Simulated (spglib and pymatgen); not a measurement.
Simulated powder pattern, Cu Kα, λ = 1.54184 Å (kinematic, ideal powder, no thermal factors, no anomalous dispersion; the 14 strongest lines at most, above 1 %, up to 2θ = 90°):

```tsv
2θ (°)	I/Imax (%)
21.41	3.9
30.56	100
37.80	58
43.61	13
43.85	3.2
49.37	26
59.06	31
63.81	24
68.26	9.8
72.00	8.3
80.76	6.2
84.30	5.5
84.58	11
88.76	9.9
```

Question: Pick the candidate that matches the pattern.
A) Eu(Ag2Sb)2, R-3m, hexagonal axes (No. 166), a = b = 4.7207 Å, c = 24.8468 Å, α = β = 90.00°, γ = 120.00°
B) EuAgSb, P6₃/mmc (No. 194), a = b = 4.7600 Å, c = 8.3011 Å, α = β = 90.00°, γ = 120.00°
C) Eu(ZnSb)2, P-3m1 (No. 164), a = b = 4.5109 Å, c = 7.5225 Å, α = β = 90.00°, γ = 120.00°
D) Sr(Ag2Sb)2, R-3m, hexagonal axes (No. 166), a = b = 4.7512 Å, c = 25.3173 Å, α = β = 90.00°, γ = 120.00°

Answer: B, EuAgSb, P6₃/mmc (No. 194), a = b = 4.7600 Å, c = 8.3011 Å, α = β = 90.00°, γ = 120.00°

Other candidates: Eu(Ag2Sb)2, DFT-relaxed, Materials Project mp-1078223; Eu(ZnSb)2, DFT-relaxed, Materials Project mp-1069042; Sr(Ag2Sb)2, DFT-relaxed, Materials Project mp-1077980.

Structure: Materials Project mp-22707, relaxed with DFT. Worked out with spglib and pymatgen to 0.01 Å.
